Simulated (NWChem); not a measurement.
System: C3H5BFN; SMILES C1=N[C@@H](B1C)F

```xyz
11

C      0.2719    -2.1089    -0.0788
B     -0.2784    -0.7104     0.3280
C     -1.5440     0.0930     0.0256
N     -0.7654     1.0481    -0.4049
C      0.4258     0.7129     0.4024
F      1.6016     0.9105    -0.2468
H      1.0983    -1.9932    -0.7993
H     -0.4783    -2.7973    -0.4910
H      0.7202    -2.5793     0.8146
H     -2.6135     0.0490    -0.2078
H      0.4208     1.3040     1.3290
```
Atoms are numbered in this order, from 1.

All runs: NWChem. Pople sets run with spherical d functions. The geometry was optimised at PBE0/def2-SVP. GIAO values for the isolated, static molecule; σ is the absolute isotropic shielding, δ = σ(reference) − σ with the isolated reference molecule computed at the same levels (11B: boron trifluoride, 13C: tetramethylsilane, 19F: trichlorofluoromethane, 1H: tetramethylsilane, 15N: ammonia).

```tsv
level	δ C1 (ppm)	δ B2 (ppm)	δ C3 (ppm)	δ N4 (ppm)	δ F6 (ppm)	δ H7 (rotor mean) (ppm)	δ H10 (ppm)
KT2/pcSseg-1	-2.1	13.0	192.8	412.6	-175.8	0.62	9.09
BHandHLYP/pcSseg-1	-2.7	20.4	217.7	483.8	-151.7	0.67	9.84
Hartree-Fock/6-31G*	-2.3	…	…	…	…	…	…
```

### Question
Some entries are withheld; supply them.

### Answer

- Hartree-Fock/6-31G*, δ B2 (ppm): 24.4
- Hartree-Fock/6-31G*, δ C3 (ppm): 207.4
- Hartree-Fock/6-31G*, δ N4 (ppm): 454.4
- Hartree-Fock/6-31G*, δ F6 (ppm): -124.8
- Hartree-Fock/6-31G*, δ H7 (rotor mean) (ppm): 0.56
- Hartree-Fock/6-31G*, δ H10 (ppm): 10.38
